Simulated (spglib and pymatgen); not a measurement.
Simulated powder pattern, Co Kα, λ = 1.79026 Å (kinematic, ideal powder, no thermal factors, no anomalous dispersion; the 14 strongest lines at most, above 1 %, up to 2θ = 90°):

```json
[
 {"2θ (°)": "42.41", "I/Imax (%)": "40"},
 {"2θ (°)": "42.44", "I/Imax (%)": "40"},
 {"2θ (°)": "50.20", "I/Imax (%)": "50"},
 {"2θ (°)": "50.21", "I/Imax (%)": "100"},
 {"2θ (°)": "50.24", "I/Imax (%)": "50"},
 {"2θ (°)": "52.60", "I/Imax (%)": "45"},
 {"2θ (°)": "52.65", "I/Imax (%)": "15"},
 {"2θ (°)": "77.59", "I/Imax (%)": "6.8"},
 {"2θ (°)": "77.61", "I/Imax (%)": "14"},
 {"2θ (°)": "77.68", "I/Imax (%)": "6.8"},
 {"2θ (°)": "83.30", "I/Imax (%)": "23"},
 {"2θ (°)": "83.32", "I/Imax (%)": "23"},
 {"2θ (°)": "83.36", "I/Imax (%)": "11"},
 {"2θ (°)": "83.40", "I/Imax (%)": "3.7"}
]
```

### Question
To which candidate does the pattern belong?
(A) Zr3TiFe8, R3m, hexagonal axes (No. 160), a = b = 4.9494 Å, c = 24.2205 Å, α = β = 90.00°, γ = 120.00°
(B) Zr4FeNi, I422 (No. 97), a = b = 6.3715 Å, c = 5.4952 Å, α = β = γ = 90.00°
(C) ZrTiS6, Pm (No. 6), a = 5.1199 Å, b = 3.5359 Å, c = 9.1141 Å, α = γ = 90.00°, β = 96.54°
(D) Zr4FeCo, I422 (No. 97), a = b = 6.2879 Å, c = 5.6828 Å, α = β = γ = 90.00°

### Answer
A, Zr3TiFe8, R3m, hexagonal axes (No. 160), a = b = 4.9494 Å, c = 24.2205 Å, α = β = 90.00°, γ = 120.00°

Other candidates: ZrTiS6, DFT-relaxed, Materials Project mp-1215190; Zr4FeCo, DFT-relaxed, Materials Project mp-1215368; Zr4FeNi, DFT-relaxed, Materials Project mp-1215366.

Coordinates from mp-1215395 of the Materials Project (computed, not measured). By spglib and pymatgen, symprec 0.01 Å.
